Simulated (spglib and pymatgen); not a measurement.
An unreduced description of a crystal follows.

```
KBrF4
1.0
   -4.67371     1.43908   -10.04361
    0.87904     4.67001     5.17887
    6.36110     5.36413     9.52256
Br F K
2 8 2
Direct
  0.90290   0.21689   0.27575
  0.40290   0.71689   0.27575
  0.18155   0.62628   0.83305
  0.93621   0.87162   0.34237
  0.12425   0.68358   0.03041
  0.62425   0.80750   0.71845
  0.86959   0.56216   0.20913
  0.36959   0.43824   0.52109
  0.43621   0.99554   0.03041
  0.68155   0.75020   0.52109
  0.65290   0.46689   0.27575
  0.15290   0.96689   0.27575
```

What is the symmetry of this crystal? Give space group, standard cell and sites.

Tetragonal, point group 4/mmm, Pearson symbol tI24; the primitive cell holds 12 atoms. Sites, in one of the equivalent choices of origin:

Space group I4/mcm (No. 140); a = 6.139 Å, b = 6.139 Å, c = 11.055 Å, α = 90.00°, β = 90.00°, γ = 90.00°

```tsv
atom	site	symmetry	x	y	z
K	4a	422	0.0000	0.0000	0.2500
Br	4d	m.mm	0.0000	0.5000	0.0000
F	16l	..m	0.1560	0.3440	0.1227
```

Coordinates from mp-23550 of the Materials Project (computed, not measured). Analysis: spglib and pymatgen, 0.01 Å.
